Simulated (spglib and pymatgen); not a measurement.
Al$_{3}$Ni in Pnma

```cif
data_Al12Ni4
_chemical_formula_sum 'Al12 Ni4'
_space_group_name_H-M_alt 'Pnma'
_space_group_IT_number 62
_space_group_name_Hall '-P 2ac 2n'
_cell_length_a 6.55891
_cell_length_b 7.30434
_cell_length_c 4.77057
_cell_angle_alpha 90.000
_cell_angle_beta 90.000
_cell_angle_gamma 90.000
loop_
_space_group_symop_operation_xyz
  'x, y, z'
  '-x, -y, -z'
  '-x+1/2, -y, z+1/2'
  'x+1/2, y, -z+1/2'
  'x+1/2, -y+1/2, -z+1/2'
  '-x+1/2, y+1/2, z+1/2'
  '-x, y+1/2, -z'
  'x, -y+1/2, z'
loop_
_atom_site_label
_atom_site_type_symbol
_atom_site_symmetry_multiplicity
_atom_site_Wyckoff_symbol
_atom_site_fract_x
_atom_site_fract_y
_atom_site_fract_z
_atom_site_occupancy
Al1 Al 4 c 0.01038 0.25000 0.91571 1
Al2 Al 8 d 0.17132 0.05610 0.36380 1
Ni1 Ni 4 c 0.37108 0.25000 0.05572 1
```

Q: How many optical modes are there at Γ, of which symmetry, and which show in IR and Raman spectra?

A: Point group mmm, 16 atoms in the primitive cell, 48 modes. Γ = 7Ag + 5B1g + 7B2g + 5B3g + 5Au + 7B1u + 5B2u + 7B3u. Acoustic: B1u + B2u + B3u. IR active: 6B1u + 4B2u + 6B3u. Raman active: 7Ag + 5B1g + 7B2g + 5B3g. Silent: 5Au. (Labels as in phonopy's character tables, standard setting.)

Q: Can this crystal be polar, piezoelectric or chiral, and how many independent tensor components has it?

A: 
```
Item                                                                                   Result
------------------------  -------------------------------------------------------------------
Point group                                                                               mmm
Centre of inversion                                                                       yes
Chiral (Sohncke) group                                                                     no
Spontaneous polarisation                                                            forbidden
Dielectric tensor                                       3 independent; non-zero ε11, ε22, ε33
Piezoelectric tensor                                                                 all zero
Elastic tensor            9 independent; non-zero C11, C12, C13, C22, C23, C33, C44, C55, C66
```

(Cartesian frame: a along x, b in the xy plane; Voigt indices.)

Structure: Materials Project mp-622209, relaxed with DFT. Analysis: spglib and pymatgen, 0.01 Å.
